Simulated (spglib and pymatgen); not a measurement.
```
CELL_PARAMETERS angstrom
      0.00000     5.76482    12.26464
      4.11311     0.00000    12.26464
      4.11311     5.76482     0.00000
ATOMIC_POSITIONS crystal
  Y  0.33417 0.33417 0.16583
  Y  0.16583 0.16583 0.33417
  Y  0.91583 0.91583 0.08417
  Y  0.08417 0.08417 0.91583
  Y  0.99705 0.99705 0.50295
  Y  0.50295 0.50295 0.99705
  Y  0.25295 0.25295 0.74705
  Y  0.74705 0.74705 0.25295
  Se 0.00897 0.49103 0.49103
  Se 0.49103 0.00897 0.00897
  Se 0.24103 0.75897 0.75897
  Se 0.75897 0.24103 0.24103
  Se 0.66448 0.17400 0.84278
  Se 0.17400 0.66448 0.31874
  Se 0.31874 0.84278 0.17400
  Se 0.84278 0.31874 0.66448
  Se 0.58552 0.07600 0.40722
  Se 0.07600 0.58552 0.93126
  Se 0.93126 0.40722 0.07600
  Se 0.40722 0.93126 0.58552
```

Reduce this cell to its standard setting and name the space group.

Orthorhombic, point group mmm, Pearson symbol oF80; the primitive cell holds 20 atoms. Sites, in one of the equivalent choices of origin:

Space group Fddd, origin choice 1 (No. 70); a = 8.226 Å, b = 11.530 Å, c = 24.529 Å, α = β = γ = 90.00°

```tsv
atom	site	symmetry	x	y	z
Y	16g	..2	0.0000	0.0000	0.0842
Y	16g	..2	0.0000	0.0000	0.2530
Se	16e	2..	0.2410	0.0000	0.0000
Se	32h	1	0.0084	0.2464	0.0808
```

Structure: Materials Project mp-1105821, relaxed with DFT. Worked out with spglib and pymatgen to 0.01 Å.
